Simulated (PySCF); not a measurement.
Gas-phase reaction: BH3 + 3 O → B(OH)3

Method: PySCF energies (xtb for GFN2) plus ideal-gas RRHO corrections (1 bar). † marks an energy on the PBE0/def2-TZVP geometry and frequencies; other levels use their own. MP2 and CCSD(T) freeze the core. 6-31G* has spherical d functions here. Open shells (unrestricted): O (multiplicity 3, electronic degeneracy 9); the rest are closed-shell singlets. GFN2 has no spin-polarisation term. Spin-orbit splitting is ignored; it lowers the true energy and changes the entropy of O. B3LYP is the form with VWN-RPA correlation. MP2 isn't extrapolated to the basis-set limit; its ΔH°(298 K) is -1830.3 kJ in def2-SVP and -1900.2 kJ in def2-TZVPP. CCSD(T) isn't extrapolated to the basis-set limit; its ΔH°(298 K) is -1724.4 kJ in def2-SVP and -1783.4 kJ in def2-TZVPP. The harmonic model lacks anharmonicity and excited electronic states, which grow with temperature; levels with a mode under 35 cm⁻¹ are left out. Internal rotation in B(OH)3 is treated as a harmonic vibration of one conformer, which makes the entropy rough.

```tsv
level	ΔE electronic, kJ	ΔH°(298 K), kJ	ΔS°(298 K), J/K	ΔG°(600 K), kJ
B3LYP/6-31G*	-1786	-1742	-403	-1498
BLYP/def2-TZVP†	-1870	-1824	-403	-1580
CCSD(T)/def2-TZVPP†	-1830	-1783	-403	-1539
GFN2-xTB	-2751	-2712	-402	-2469
HF/6-31G*	-1154	-1104	-406	-859
MP2/def2-TZVPP†	-1946	-1900	-403	-1656
PBE/def2-TZVP†	-1953	-1907	-403	-1663
PBE0/def2-QZVP†	-1876	-1830	-403	-1586
ωB97M-V/def2-TZVP†	-1884	-1838	-403	-1594
```
ΔH° is lowest at GFN2-xTB and highest at HF/6-31G*. No reference value is set beside these.
